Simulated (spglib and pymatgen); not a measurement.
```
CELL_PARAMETERS angstrom
      8.84633     0.00000     0.00000
     -4.42317     7.66115     0.00000
      0.00000     0.00000     6.18302
ATOMIC_POSITIONS crystal
  Zr 0.33333 0.66667 0.50000
  Zr 0.66667 0.33333 0.50000
  Zr 0.66667 0.33333 0.00000
  Zr 0.33333 0.66667 0.00000
  Zr 0.72259 0.00000 0.25000
  Zr 0.27741 0.00000 0.75000
  Zr 0.72259 0.72259 0.75000
  Zr 0.27741 0.27741 0.25000
  Zr 0.00000 0.72259 0.25000
  Zr 0.00000 0.27741 0.75000
  Te 0.00000 0.00000 0.50000
  Te 0.00000 0.00000 0.00000
  Pb 0.38881 0.00000 0.25000
  Pb 0.61119 0.00000 0.75000
  Pb 0.38881 0.38881 0.75000
  Pb 0.61119 0.61119 0.25000
  Pb 0.00000 0.38881 0.25000
  Pb 0.00000 0.61119 0.75000
```

**Question.** Compute the reciprocal basis b1, b2, b3 (a_i·b_j = 2π δ_ij).

**Answer.** rows in 1/Å:
```
0.7103  0.4101  0.0000
0.0000  0.8201  0.0000
0.0000  0.0000  1.0162
```

Zone volume 0.5919 Å⁻³.

**Question.** How many irreducible k-points remain of a Γ-centred 6×6×8 mesh, with time reversal?

**Answer.** 35 of 288.

**Question.** Which high-symmetry points and path would a band plot use?

**Answer.** Several could match; the one computed here: the path of Hinuma et al. (seekpath, lattice type hP2): Γ–M, M–K, K–Γ, Γ–A, A–L, L–H, H–A, L–M, H–K.

```
point      k1      k2      k3
-----  ------  ------  ------
Γ      0.0000  0.0000  0.0000
M      0.5000  0.0000  0.0000
K      0.3333  0.3333  0.0000
A      0.0000  0.0000  0.5000
L      0.5000  0.0000  0.5000
H      0.3333  0.3333  0.5000
```

Coordinates from mp-1189342 of the Materials Project (computed, not measured). By spglib and pymatgen, symprec 0.01 Å.
